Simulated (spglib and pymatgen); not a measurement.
The cell below is in an arbitrary setting: basis, origin, orientation and order of atoms are not standard.

```xyz
6
Lattice="3.9459 -3.9459 0.0000 3.9459 0.0000 -8.3952 3.9459 3.9459 -8.3952" Properties=species:S:1:pos:R:3 pbc="T T T"
As     6.7711     1.8350   -10.4312
As     8.7441    -0.1380   -10.4312
Ce     4.7982    -2.1110    -4.4573
Ce     6.7711    -0.1380    -8.0099
S      2.8252    -0.1380    -5.1084
S      4.7982     1.8350    -7.3588
```

Q: Determine the space group and list the independent atoms.

A: Tetragonal, point group 4/mmm, Pearson symbol tP6; the primitive cell holds 6 atoms. Sites, in one of the equivalent choices of origin:

Space group P4/nmm, origin choice 1 (No. 129); a = 3.9459 Å, b = 3.9459 Å, c = 8.3952 Å, α = 90.00°, β = 90.00°, γ = 90.00°

```csv
atom,site,symmetry,x,y,z
Ce,2c,4mm,0.5000,0.0000,0.2884
As,2a,-4m2,0.0000,0.0000,0.0000
S,2c,4mm,0.0000,0.5000,0.3660
```

The structure is the DFT-relaxed one (GGA, GGA+U or r2SCAN) of Materials Project entry mp-5908. By spglib and pymatgen, symprec 0.01 Å.
